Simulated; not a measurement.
Band structure of a (100) slab of Si (cut from a parent of space group no. 227; 4 atoms in the cell).

```
Si
1.0
    3.84928     0.00000     0.00000
   -3.84928     3.84928     0.00000
    0.00000     0.00000    18.08280
Si
4
Direct
  0.50306   0.00260   0.39040
  0.99653   0.50618   0.60842
  0.49741   0.49490   0.53893
  0.00301   0.99633   0.46226
```

Method of the run: PBE (plane waves, PAW).

Settings: kpoints.mp_grid.grid = 8 6 1; hamiltonian.xc = pbe; hamiltonian.pseudopotentials = {kind: paw} (the program's default PAW files); scf.occupations.method = gaussian; scf.occupations.width = 0.1 eV; kpoints.band_path.path = [[0.5, 0.0, 0.0], [0.0, 0.0, 0.0], [0.0, 0.5, 0.0], [0.5, 0.0, 0.0]]; kpoints.band_path.npoints = 8.

The starting cell comes from a database of computed structures (which also holds hypothetical and non-ambient phases and stackings), without a prior relaxation at this level. The slab is cut from that crystal, and its faces are unrelaxed. Its atoms were displaced at random. Spin polarisation is off, though cut faces can carry moments; the slab shows no gap.

Levels in eV from the Fermi level, bands 5 to 11:
```csv
point,5,6,7,8,9,10,11
M,-3.01,-2.99,-1.35,-1.29,0.18,0.20,2.77
Γ,-1.92,-1.47,-0.79,0.39,1.24,1.63,1.84
X,-1.36,-1.32,-1.25,-1.09,0.92,0.96,2.61
```

Bands cross the Fermi level along this path, so the cell is metallic at this level.

Keys are those of the program.
